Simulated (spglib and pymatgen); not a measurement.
## Ba$_{5}$Ho$_{8}$Zn$_{4}$O$_{21}$: one structure

A powder of Ba5Ho8Zn4O21 is tetragonal.

Simulated powder pattern, Cu Kα, λ = 1.54184 Å (kinematic, ideal powder, no thermal factors, no anomalous dispersion; the 18 strongest lines at most, above 1 %, up to 2θ = 90°):

```tsv
2θ (°)	I/Imax (%)
9.03	11
27.31	8.0
27.94	45
28.82	15
30.83	100
31.16	42
35.99	35
37.86	14
41.91	9.2
42.96	18
46.00	19
46.34	9.2
47.31	11
49.82	11
55.25	20
56.90	11
58.63	8.4
59.21	7.9
```

Task: Index the lines and give the lattice centring and cell parameters.

Result: Centring I, a = b = 13.856 Å, c = 5.740 Å, α = β = γ = 90.00°. Lines: 9.03° (110), 27.31° (330), 27.94° (231)+(321), 28.82° (240)+(420), 30.83° (411)+(141), 31.16° (002), 35.99° (431)+(501), 37.86° (350)+(530), 41.91° (332), 42.96° (242)+(422), 46.00° (152)+(512), 46.34° (710)+(170), 47.31° (640)+(460), 49.82° (352)+(532), 55.25° (413)+(143), 56.90° (712)+(172), 58.63° (433)+(503), 59.21° (381)+(831). The structure behind the pattern has space group I4/m (No. 87); the lines alone need not fix it.

Structure: Materials Project mp-6795, relaxed with DFT. (spglib and pymatgen; tolerance 0.01 Å.)
